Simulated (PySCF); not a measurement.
Gas-phase reaction: 2 SiCl₃F + F₂ → 2 SiCl₂F₂ + Cl₂

Energies from PySCF (xtb for GFN2), thermal terms from the rigid-rotor harmonic-oscillator model, ideal gas at 1 bar. † marks an energy on the PBE0/def2-TZVP geometry and frequencies; other levels use their own. CCSD(T) freezes the core. 6-31G* has spherical d functions here. All species are closed-shell singlets. B3LYP is the form with VWN-RPA correlation. CCSD(T) isn't extrapolated to the basis-set limit; its ΔH°(298 K) is -411.2 kJ in def2-SVP and -464.9 kJ in def2-TZVPP. The harmonic model lacks anharmonicity and excited electronic states, which grow with temperature; levels with a mode under 35 cm⁻¹ are left out.

ΔH° and ΔS° at 298 K: B3LYP/6-31G* -442 kJ, 4 J/K; B3LYP/def2-TZVP† -473 kJ, 4 J/K; CCSD(T)/def2-SVP† -411 kJ, 4 J/K; GFN2-xTB -425 kJ, 3 J/K; HF/6-31G* -489 kJ, 5 J/K; M06-2X/def2-TZVP† -491 kJ, 4 J/K.

Task: With the heat capacities included, give log10 K (1 bar) at 800, 1200, 1600, 2000, 2500 K from B3LYP/6-31G*, B3LYP/def2-TZVP†, CCSD(T)/def2-SVP†, GFN2-xTB, HF/6-31G*, M06-2X/def2-TZVP†.

Result: 
```
T (K)  B3LYP/6-31G*  B3LYP/def2-TZVP†  CCSD(T)/def2-SVP†  GFN2-xTB  HF/6-31G*  M06-2X/def2-TZVP†
-----  ------------  ----------------  -----------------  --------  ---------  -----------------
800            29.0              31.0               27.0      27.8       32.2               32.2
1200           19.4              20.7               18.0      18.5       21.5               21.5
1600           14.6              15.5               13.5      13.8       16.1               16.1
2000           11.7              12.4               10.8      11.0       12.9               12.9
2500            9.3               9.9                8.7       8.8       10.4               10.3
```
